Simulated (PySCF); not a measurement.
Gas-phase reaction: SO + F = SF + O

Computed with PySCF (xtb for GFN2) and rigid-rotor harmonic-oscillator thermochemistry at 1 bar. 'Table' is the NASA 1993 thermochemical table (part measured, part estimated). † marks an energy on the PBE0/def2-TZVP geometry and frequencies; other levels use their own. CCSD(T) freezes the core. Open shells (unrestricted): SO (multiplicity 3), F (multiplicity 2, electronic degeneracy 6), SF (multiplicity 2, electronic degeneracy 4), O (multiplicity 3, electronic degeneracy 9). GFN2 has no spin-polarisation term. Spin-orbit splitting is ignored; it lowers the true energy and changes the entropy of F, SF, O. B3LYP is the form with VWN-RPA correlation. CCSD(T) isn't extrapolated to the basis-set limit; its ΔH°(298 K) is 145.9 kJ in def2-SVP and 163.0 kJ in def2-TZVPP. The harmonic model lacks anharmonicity and excited electronic states, which grow with temperature; levels with a mode under 35 cm⁻¹ are left out. The table's entry may be an old estimate for SO, SF (not checked at source).

ΔH° and ΔS° at 298 K: table 178 kJ, 6 J/K; B3LYP/def2-TZVP† 170 kJ, 7 J/K; BLYP/def2-TZVP† 180 kJ, 7 J/K; CCSD(T)/def2-SVP† 146 kJ, 7 J/K; GFN2-xTB 436 kJ, 8 J/K; M06-2X/def2-TZVP† 164 kJ, 7 J/K.

Task: With the heat capacities included, give log10 K at 500, 1000, 1200, 1400, 2000 K for each.

Result: 
```json
[
 {"T (K)": "500", "table": "-18.3", "B3LYP/def2-TZVP†": "-17.3", "BLYP/def2-TZVP†": "-18.4", "CCSD(T)/def2-SVP†": "-14.9", "GFN2-xTB": "-45.1", "M06-2X/def2-TZVP†": "-16.8"},
 {"T (K)": "1000", "table": "-8.9", "B3LYP/def2-TZVP†": "-8.4", "BLYP/def2-TZVP†": "-9.0", "CCSD(T)/def2-SVP†": "-7.2", "GFN2-xTB": "-22.3", "M06-2X/def2-TZVP†": "-8.2"},
 {"T (K)": "1200", "table": "-7.3", "B3LYP/def2-TZVP†": "-7.0", "BLYP/def2-TZVP†": "-7.4", "CCSD(T)/def2-SVP†": "-5.9", "GFN2-xTB": "-18.5", "M06-2X/def2-TZVP†": "-6.7"},
 {"T (K)": "1400", "table": "-6.2", "B3LYP/def2-TZVP†": "-5.9", "BLYP/def2-TZVP†": "-6.3", "CCSD(T)/def2-SVP†": "-5.0", "GFN2-xTB": "-15.8", "M06-2X/def2-TZVP†": "-5.7"},
 {"T (K)": "2000", "table": "-4.2", "B3LYP/def2-TZVP†": "-4.0", "BLYP/def2-TZVP†": "-4.3", "CCSD(T)/def2-SVP†": "-3.4", "GFN2-xTB": "-10.9", "M06-2X/def2-TZVP†": "-3.8"}
]
```
Ten kJ in ΔG° is worth 1.04 decades in K at 500 K and 0.26 at 2000 K. Holding ΔH° and ΔS° at their 298 K values would give -4.3 (table), -4.1 (B3LYP/def2-TZVP†), -4.3 (BLYP/def2-TZVP†) at 2000 K.
